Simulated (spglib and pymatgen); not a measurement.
Input:

```cif
data_Cu4Ge4Ho3
_chemical_formula_sum 'Ho3 Cu4 Ge4'
_space_group_name_H-M_alt 'P 1'
_space_group_IT_number 1
_cell_length_a 7.92100
_cell_length_b 7.92100
_cell_length_c 7.92100
_cell_angle_alpha 149.555
_cell_angle_beta 130.810
_cell_angle_gamma 58.958
loop_
_space_group_symop_operation_xyz
  'x, y, z'
loop_
_atom_site_label
_atom_site_type_symbol
_atom_site_fract_x
_atom_site_fract_y
_atom_site_fract_z
_atom_site_occupancy
Ho1 Ho 0.86919 0.86919 0.00000 1
Ho2 Ho 0.13081 0.13081 0.00000 1
Ho3 Ho 0.50000 0.00000 0.50000 1
Cu1 Cu 0.85800 0.66877 0.18923 1
Cu2 Cu 0.14200 0.33123 0.81077 1
Cu3 Cu 0.47954 0.66877 0.81077 1
Cu4 Cu 0.52046 0.33123 0.18923 1
Ge1 Ge 0.28330 0.78330 0.50000 1
Ge2 Ge 0.71670 0.21670 0.50000 1
Ge3 Ge 0.80878 0.50000 0.30878 1
Ge4 Ge 0.19122 0.50000 0.69122 1
```

### Question
What is the symmetry of this crystal? Give space group, standard cell and sites.

### Answer
Orthorhombic, point group mmm, Pearson symbol oI22; the primitive cell holds 11 atoms. Sites, in one of the equivalent choices of origin:

Space group Immm (No. 71); a = 4.1596 Å, b = 6.5935 Å, c = 13.7910 Å, α = 90.00°, β = 90.00°, γ = 90.00°

```json
[
 {"atom": "Ho", "site": "4i", "symmetry": "mm2", "x": "0.0000", "y": "0.0000", "z": "0.1308"},
 {"atom": "Ho", "site": "2d", "symmetry": "mmm", "x": "0.0000", "y": "0.5000", "z": "0.0000"},
 {"atom": "Cu", "site": "8l", "symmetry": "m..", "x": "0.0000", "y": "0.1892", "z": "0.3312"},
 {"atom": "Ge", "site": "4j", "symmetry": "mm2", "x": "0.0000", "y": "0.5000", "z": "0.2167"},
 {"atom": "Ge", "site": "4h", "symmetry": "m2m", "x": "0.5000", "y": "0.1912", "z": "0.0000"}
]
```

The structure is the DFT-relaxed one (GGA, GGA+U or r2SCAN) of Materials Project entry mp-3683. Analysis: spglib and pymatgen, 0.01 Å.
